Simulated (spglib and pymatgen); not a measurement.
Total pair distribution g(r) of the ideal crystal, all pairs weighted alike, broadened by a Gaussian of σ = 0.08 Å:

(r (Å), g(r)): (1.8, 0.00); (1.9, 0.05); (2.0, 0.82); (2.1, 3.00); (2.2, 2.31); (2.3, 0.37); (2.4, 0.01); (2.5, 0.00); (2.6, 0.00); (2.7, 0.00); (2.8, 0.14); (2.9, 2.08); (3.0, 6.31); (3.1, 4.02); (3.2, 0.54); (3.3, 0.02); (3.4, 0.00); (3.5, 0.06); (3.6, 0.65); (3.7, 1.45); (3.8, 0.68); (3.9, 0.07); (4.0, 0.01); (4.1, 0.18); (4.2, 1.31); (4.3, 1.94); (4.4, 0.61); (4.5, 0.05); (4.6, 0.20); (4.7, 1.57); (4.8, 2.53); (4.9, 0.86); (5.0, 0.11); (5.1, 0.99); (5.2, 3.89); (5.3, 3.21); (5.4, 0.55); (5.5, 0.02); (5.6, 0.00); (5.7, 0.00); (5.8, 0.02); (5.9, 0.36); (6.0, 1.70)

### Question
Pick the candidate that matches the pair distribution.
(A) Ca(B2Pt3)2, P-3m1 (No. 164), a = b = 6.1150 Å, c = 5.2835 Å, α = β = 90.00°, γ = 120.00°
(B) CaH3Pd, Pm-3m (No. 221), a = b = c = 3.7067 Å, α = β = γ = 90.00°
(C) CaBPd3, Pm-3m (No. 221), a = b = c = 4.2784 Å, α = β = γ = 90.00°
(D) Eu2BPd6, P4/mmm (No. 123), a = b = 4.3047 Å, c = 8.2315 Å, α = β = γ = 90.00°

### Answer
C, CaBPd3, Pm-3m (No. 221), a = b = c = 4.2784 Å, α = β = γ = 90.00°

Other candidates: CaH3Pd, DFT-relaxed, Materials Project mp-1207169; Eu2BPd6, DFT-relaxed, Materials Project mp-1225365; Ca(B2Pt3)2, DFT-relaxed, Materials Project mp-1227448.

The structure is the DFT-relaxed one (GGA, GGA+U or r2SCAN) of Materials Project entry mp-1206909. Analysis: spglib and pymatgen, 0.01 Å.
